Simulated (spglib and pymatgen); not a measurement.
```
BaPbO3
1.0
   -3.01922     3.01922     4.36185
    3.01922    -3.01922     4.36185
    3.01922     3.01922    -4.36185
Ba Pb O
2 2 6
Direct
  0.25000   0.75000   0.50000
  0.75000   0.25000   0.50000
  0.00000   0.00000   0.00000
  0.50000   0.50000   0.00000
  0.70361   0.20361   0.90722
  0.29639   0.79639   0.09278
  0.20361   0.29639   0.50000
  0.79639   0.70361   0.50000
  0.75000   0.75000   0.00000
  0.25000   0.25000   0.00000
```

Question: Compute the reciprocal basis b1, b2, b3 (a_i·b_j = 2π δ_ij).

Answer: rows in 1/Å:
```
0.0000  1.0405  0.7202
1.0405  0.0000  0.7202
1.0405  1.0405  0.0000
```

Zone volume 1.560 Å⁻³.

Question: Reduce the Γ-centred 8×8×8 Monkhorst–Pack mesh by symmetry and time reversal: how many points are left?

Answer: 59 of 512.

The structure is the DFT-relaxed one (GGA, GGA+U or r2SCAN) of Materials Project entry mp-20991. Worked out with spglib and pymatgen to 0.01 Å.
